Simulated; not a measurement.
Planning a run of the program on Ga2O3 (C2/m). The input:

```yaml
crystal:
  lattice:
    - [6.107, -1.51855, 0.0]
    - [6.107, 1.51855, 0.0]
    - [-1.3859888959, 0.0, 5.630008738]
  atoms:
    - { symbol: Ga, position: [0.0905, 0.0905, 0.7946] }
    - { symbol: Ga, position: [0.9095, 0.9095, 0.2054] }
    - { symbol: Ga, position: [0.65866, 0.65866, 0.31402] }
    - { symbol: Ga, position: [0.34134, 0.34134, 0.68598] }
    - { symbol: O, position: [0.1645, 0.1645, 0.1098] }
    - { symbol: O, position: [0.8355, 0.8355, 0.8902] }
    - { symbol: O, position: [0.1733, 0.1733, 0.5632] }
    - { symbol: O, position: [0.8267, 0.8267, 0.4368] }
    - { symbol: O, position: [0.4959, 0.4959, 0.2566] }
    - { symbol: O, position: [0.5041, 0.5041, 0.7434] }
kpoints:
  mp_grid: { grid: [6, 6, 4] }
hamiltonian:
  xc: pbe
  pseudopotentials: { kind: paw, paw: { folder: soft_1 } }
scf:
  occupations: { method: fixed }
gw:
  n_empty_bands: 169
  ecut_chi: 150
  qp_bands: [v1, c1]
  qp_kpoints: []
  bse:
    transition_bands: [v12, c5]
    qp_source: scissors
    spin: both
    broadening: 0.15
    e_max: 10
    de: 0.1
    n_excitons: 12
    scissors: 1.791
```

```sh
dft run input.yaml --threads 3 --pin off --max-ram 92160MiB --backend cuda --events-out ev --progress --plain --runs-dir out --devices 1 --max-vram 13GiB
```

Question: Estimate wall time and host memory on 1 × NVIDIA H100 80GB HBM3 (shared by 6 runs) with 3 threads of AMD EPYC 7R13 (Zen 3), shared host.

It took 3.3 min; on shared hardware allow 99 s to 6.6 min. Peak host memory was 3.1 GiB. The sizes that set the cost: 2037 plane waves a state, 47 irreducible k points, 213 bands summed, 435 plane waves in the screening, 8640 rows in the electron-hole matrix and 10 SCF cycles.

The kernel grows as the square of the matrix size, and full diagonalisation as its cube.

[Paths, hosts, dates, memory and timing lines, banners, echoed tables and standing remarks are left out of the program output.]

[Logs are printed without paths, hosts, clocks, repeated set-up lines and the standing remarks that a program may print on its own settings, such as how far it seeks lower states.]

[Runs of the session that timed out or met a known fault of the program may be left out.]

[Cells called generated may have been cut or substituted from an entry of the Crystallography Open Database or the Materials Project.]

[Hosts, paths, dates, database ids (printed as entryN), source tags and the programs' standing remarks are cut or masked in the printed files.]
